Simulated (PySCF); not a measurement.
Gas-phase reaction: InBr3 + InH ⇌ 2 InBr + HBr

Energies from PySCF (xtb for GFN2), thermal terms from the rigid-rotor harmonic-oscillator model, ideal gas at 1 bar. † marks an energy on the PBE0/def2-TZVP geometry and frequencies; other levels use their own. CCSD(T) freezes the core. All species are closed-shell singlets. In: scalar-relativistic def2 core potential, no spin-orbit coupling. Br: all electrons, no relativistic terms. InH: computed as isolated molecules; such fragments, hydroxides, amides, oligomers or adducts are transient or little studied in the gas. CCSD(T) isn't extrapolated to the basis-set limit; its ΔH°(298 K) is -41.9 kJ in def2-SVP and -49.2 kJ in def2-TZVPP. The harmonic model lacks anharmonicity and excited electronic states, which grow with temperature; levels with a mode under 35 cm⁻¹ are left out. Soft modes under 120 cm⁻¹ make the harmonic entropy rough for InBr3.

| level | ΔE electronic, kJ | ΔH°(298 K), kJ | ΔS°(298 K), J/K | ΔG°(1000 K), kJ |
|---|---|---|---|---|
| BLYP/def2-TZVP† | -107 | -103 | 136 | -234 |
| CCSD(T)/def2-SVP† | -46 | -42 | 136 | -173 |
| GFN2-xTB | -114 | -109 | 125 | -229 |
| HF/def2-TZVP† | -45 | -40 | 136 | -172 |
| PBE/def2-SVP | -78 | -74 | 133 | -203 |
| PBE/def2-TZVP† | -77 | -73 | 136 | -204 |
| r2SCAN/def2-TZVP† | -53 | -49 | 136 | -180 |
| LDA/def2-TZVP† | -51 | -47 | 136 | -178 |
| ωB97M-V/def2-TZVP† | -47 | -43 | 136 | -174 |
| ωB97X-V/def2-TZVP† | -39 | -35 | 136 | -166 |
ΔH° is lowest at GFN2-xTB and highest at ωB97X-V/def2-TZVP†. No reference value is set beside these.
